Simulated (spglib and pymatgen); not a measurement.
Simulated powder pattern, Co Kα, λ = 1.79026 Å (kinematic, ideal powder, no thermal factors, no anomalous dispersion; the 14 strongest lines at most, above 1 %, up to 2θ = 90°):

| 2θ (°) | I/Imax (%) |
|---|---|
| 28.96 | 40 |
| 30.04 | 9.5 |
| 35.25 | 25 |
| 42.22 | 100 |
| 46.91 | 19 |
| 46.98 | 24 |
| 59.45 | 16 |
| 60.02 | 15 |
| 62.45 | 10.0 |
| 68.04 | 13 |
| 68.57 | 13 |
| 70.28 | 8.1 |
| 81.62 | 7.9 |
| 83.87 | 14 |

### Question
To which candidate does the pattern belong?
A. Lu2FeC4, Ibam (No. 72), a = 7.4298 Å, b = 9.3106 Å, c = 4.9326 Å, α = β = γ = 90.00°
B. Lu(FeSn)6, P6/mmm (No. 191), a = b = 5.4125 Å, c = 8.9378 Å, α = β = 90.00°, γ = 120.00°
C. Lu(FeSi)2, I4/mmm (No. 139), a = b = 3.8410 Å, c = 9.7275 Å, α = β = γ = 90.00°
D. LuFeC2, Amm2 (No. 38), a = 3.4535 Å, b = 4.4975 Å, c = 5.9128 Å, α = β = γ = 90.00°

### Answer
D, LuFeC2, Amm2 (No. 38), a = 3.4535 Å, b = 4.4975 Å, c = 5.9128 Å, α = β = γ = 90.00°

Other candidates: Lu(FeSn)6, DFT-relaxed, Materials Project mp-1104975; Lu(FeSi)2, DFT-relaxed, Materials Project mp-571098; Lu2FeC4, DFT-relaxed, Materials Project mp-1104515.

Coordinates from mp-1001606 of the Materials Project (computed, not measured). By spglib and pymatgen, symprec 0.01 Å.
